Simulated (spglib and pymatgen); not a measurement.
# HgPd in P2₁3

Space group P2₁3 (No. 198); a = 5.3233 Å, b = 5.3233 Å, c = 5.3233 Å, α = 90.00°, β = 90.00°, γ = 90.00°

| atom | site | symmetry | x | y | z |
|---|---|---|---|---|---|
| Hg | 4a | .3. | 0.1564 | 0.1564 | 0.1564 |
| Pd | 4a | .3. | 0.8474 | 0.8474 | 0.8474 |

### Question
Generate every atomic position in the conventional cell.

### Answer
8 atoms, in fractional coordinates:

| atom | x | y | z |
|---|---|---|---|
| Hg | 0.1564 | 0.1564 | 0.1564 |
| Hg | 0.3436 | 0.8436 | 0.6564 |
| Hg | 0.6564 | 0.3436 | 0.8436 |
| Hg | 0.8436 | 0.6564 | 0.3436 |
| Pd | 0.1526 | 0.3474 | 0.6526 |
| Pd | 0.3474 | 0.6526 | 0.1526 |
| Pd | 0.6526 | 0.1526 | 0.3474 |
| Pd | 0.8474 | 0.8474 | 0.8474 |

The structure is the DFT-relaxed one (GGA, GGA+U or r2SCAN) of Materials Project entry mp-8675. By spglib and pymatgen, symprec 0.01 Å.
